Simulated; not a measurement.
Consider CdBr2 (layers cut from the bulk crystal).

The cell holds 3 atoms: 2 Br and 1 Cd. Cell: a = 3.915 Å, b = 3.915 Å, c = 29.500 Å, α = 90.0°, β = 90.0°, γ = 120.0°. It derives from CdBr2. Vacuum lies along c.

```xyz
3
Lattice="3.9155 0.0000 0.0000 -1.9577 3.3909 0.0000 0.0000 0.0000 29.5000" Properties=species:S:1:pos:R:3
Br    0.0000    0.0000   13.1749
Cd    0.0000    2.2606   14.7500
Br    1.9577    1.1303   16.3251
```

The structure was relaxed with PBEsol-D3(BJ). The runs that relaxed it are not among those shown. PAW set soft_2, made with PBE.

Gaps computed with an electronic-structure code without a self-energy: PBEsol 3.35 eV, PBEsol+SOC 3.19 eV and HSE06 4.67 eV.

Q: What gap should G0W0 on PBEsol give (6×6×1 mesh, 466 empty bands, screening to 65 eV, default PAW files)?

About 5.58 eV: on its mesh the run moves the gap from 3.35 eV by +2.23 eV. Among the scalar-relativistic levels given, HSE06 is nearest (−0.91 eV). Spin-orbit coupling is not in that value; its −0.16 eV at the PBEsol level would bring it to about 5.42 eV. Bands and cutoff are finite, so the gap is not at the basis limit. The miss can reach some tenths of an eV and take either sign; the mesh is an error of its own. The mesh in the plane is coarse for a sheet; gap and any exciton binding can still move on denser ones. The many-body steps are scalar-relativistic: spin-orbit coupling is not in them.

Wall times in the study that this comes from, which may hold more runs than are used here (CdBr2, 3 atoms, cutoff 420 eV), all on 4 threads of Arm Neoverse V2, shared host:

| run | level | k-mesh | empty bands | screening cutoff | frequencies | wall time |
| --- | --- | --- | --- | --- | --- | --- |
| SCF and bands | PBEsol | 6×6×1 | – | – | – | 2.7 s |
| G0W0 | PBEsol | 6×6×1 | 466 | 65 eV | contour deformation | 2.4 min |
| SCF and bands | HSE06 | 3×3×1 | – | – | – | 27 s |
| SCF and bands | PBEsol, spin-orbit | 6×6×1 | – | – | – | 8.9 s |

[Paths, hosts, dates, memory and timing lines, banners, echoed tables and standing remarks are left out of the program output.]

[Logs are printed without paths, hosts, clocks, repeated set-up lines and the standing remarks that a program may print on its own settings, such as how far it seeks lower states.]

[Runs of the session that timed out or met a known fault of the program may be left out.]

[Cells called generated may have been cut or substituted from an entry of the Crystallography Open Database or the Materials Project.]

[Hosts, paths, dates, database ids (printed as entryN), source tags and the programs' standing remarks are cut or masked in the printed files.]
